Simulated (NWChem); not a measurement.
Species: C₄H₉O, doublet; SMILES C[CH]CCO

```xyz
14

C      0.5372    -2.2602    -0.1559
C     -0.5464    -1.3283     0.2655
C     -0.6578     0.0575    -0.2744
C      0.3126     1.0757     0.3787
O      0.1321     2.3945    -0.0968
H      0.8106    -2.1170    -1.2241
H      1.4832    -2.1145     0.4257
H      0.2550    -3.3241    -0.0115
H     -1.1468    -1.5910     1.1534
H     -0.4473     0.0555    -1.3716
H     -1.6849     0.4605    -0.1437
H      1.3641     0.7168     0.2459
H      0.1250     1.1093     1.4724
H      0.3106     2.3802    -1.0552
```
Atoms are numbered in this order, from 1.

All runs: NWChem. Spin-unrestricted. Structure relaxed at the PBE-D3(BJ)/def2-SVP, spin-unrestricted level. No frequency run checked for a minimum. No stability test was run on the SCF state. Level PBE0/def2-SVP: single points from the atomic guess with DIIS by default; each run changes one setting, and all converged runs end within 0.3 mHa of each other.

| setting | SCF iterations |
|---|---|
| defaults | 8 |
| occupation smearing of 0.005 Ha | 8 |
| DIIS on 3 Fock matrices | 9 |
| no DIIS, 40 % damping | 15 |
| core-Hamiltonian guess | 16 |
| 70 % damping for 30 cycles | 30 |
